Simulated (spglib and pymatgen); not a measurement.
Simulated powder pattern, Cu Kα1, λ = 1.54056 Å (kinematic, ideal powder, no thermal factors, no anomalous dispersion; the 14 strongest lines at most, above 1 %, up to 2θ = 90°):

```json
[
 {"2θ (°)": "32.32", "I/Imax (%)": "19"},
 {"2θ (°)": "37.76", "I/Imax (%)": "8.7"},
 {"2θ (°)": "38.33", "I/Imax (%)": "8.9"},
 {"2θ (°)": "40.03", "I/Imax (%)": "43"},
 {"2θ (°)": "40.96", "I/Imax (%)": "100"},
 {"2θ (°)": "41.00", "I/Imax (%)": "68"},
 {"2θ (°)": "42.46", "I/Imax (%)": "31"},
 {"2θ (°)": "44.02", "I/Imax (%)": "46"},
 {"2θ (°)": "48.60", "I/Imax (%)": "21"},
 {"2θ (°)": "55.73", "I/Imax (%)": "8.8"},
 {"2θ (°)": "62.82", "I/Imax (%)": "18"},
 {"2θ (°)": "67.64", "I/Imax (%)": "15"},
 {"2θ (°)": "78.85", "I/Imax (%)": "13"},
 {"2θ (°)": "78.88", "I/Imax (%)": "9.1"}
]
```

Problem. Which structure gives this pattern?
A. TiC, Fm-3m (No. 225), a = b = c = 4.3314 Å, α = β = γ = 90.00°
B. TiRh3, Pm-3m (No. 221), a = b = c = 3.8260 Å, α = β = γ = 90.00°
C. Ti2Rh, I4/mmm (No. 139), a = b = 3.0520 Å, c = 9.8159 Å, α = β = γ = 90.00°
D. Ti3Rh5, Pbam (No. 55), a = 5.3783 Å, b = 10.4289 Å, c = 4.1105 Å, α = β = γ = 90.00°

Solution. D, Ti3Rh5, Pbam (No. 55), a = 5.3783 Å, b = 10.4289 Å, c = 4.1105 Å, α = β = γ = 90.00°

Other candidates: TiC, DFT-relaxed, Materials Project mp-631; Ti2Rh, DFT-relaxed, Materials Project mp-1018124; TiRh3, DFT-relaxed, Materials Project mp-1152.

Coordinates from mp-17413 of the Materials Project (computed, not measured). (spglib and pymatgen; tolerance 0.01 Å.)
